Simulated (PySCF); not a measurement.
Gas-phase reaction: C₂HF + 2 F₂ ⇌ C₂HF₅

Energies from PySCF (xtb for GFN2), thermal terms from the rigid-rotor harmonic-oscillator model, ideal gas at 1 bar. † marks an energy on the PBE0/def2-TZVP geometry and frequencies; other levels use their own. MP2 and CCSD(T) freeze the core. All species are closed-shell singlets. MP2 isn't extrapolated to the basis-set limit; its ΔH°(298 K) is -1279.3 kJ in def2-SVP and -1263.7 kJ in def2-TZVPP. CCSD(T) isn't extrapolated to the basis-set limit. The harmonic model lacks anharmonicity and excited electronic states, which grow with temperature; levels with a mode under 35 cm⁻¹ are left out. Internal rotation in C₂HF₅ is treated as a harmonic vibration of one conformer, which makes the entropy rough.

ΔH° and ΔS° at 298 K: CCSD(T)/def2-SVP† -1237 kJ, -300 J/K; GFN2-xTB -967 kJ, -297 J/K; M06-2X/def2-TZVP† -1272 kJ, -300 J/K; MP2/def2-SVP† -1279 kJ, -300 J/K; MP2/def2-TZVPP† -1264 kJ, -300 J/K; PBE/def2-SVP -1231 kJ, -299 J/K.

Question: With the heat capacities included, give log10 K (1 bar) at 800, 1000, 1200, 1800, 2000 K from CCSD(T)/def2-SVP†, GFN2-xTB, M06-2X/def2-TZVP†, MP2/def2-SVP†, MP2/def2-TZVPP†, PBE/def2-SVP.

Answer: 
```json
[
 {"T (K)": "800", "CCSD(T)/def2-SVP†": "64.9", "GFN2-xTB": "47.5", "M06-2X/def2-TZVP†": "67.3", "MP2/def2-SVP†": "67.7", "MP2/def2-TZVPP†": "66.7", "PBE/def2-SVP": "64.6"},
 {"T (K)": "1000", "CCSD(T)/def2-SVP†": "48.8", "GFN2-xTB": "34.9", "M06-2X/def2-TZVP†": "50.7", "MP2/def2-SVP†": "51.0", "MP2/def2-TZVPP†": "50.2", "PBE/def2-SVP": "48.6"},
 {"T (K)": "1200", "CCSD(T)/def2-SVP†": "38.1", "GFN2-xTB": "26.5", "M06-2X/def2-TZVP†": "39.6", "MP2/def2-SVP†": "39.9", "MP2/def2-TZVPP†": "39.2", "PBE/def2-SVP": "37.9"},
 {"T (K)": "1800", "CCSD(T)/def2-SVP†": "20.3", "GFN2-xTB": "12.6", "M06-2X/def2-TZVP†": "21.3", "MP2/def2-SVP†": "21.5", "MP2/def2-TZVPP†": "21.1", "PBE/def2-SVP": "20.2"},
 {"T (K)": "2000", "CCSD(T)/def2-SVP†": "16.7", "GFN2-xTB": "9.9", "M06-2X/def2-TZVP†": "17.7", "MP2/def2-SVP†": "17.9", "MP2/def2-TZVPP†": "17.4", "PBE/def2-SVP": "16.7"}
]
```
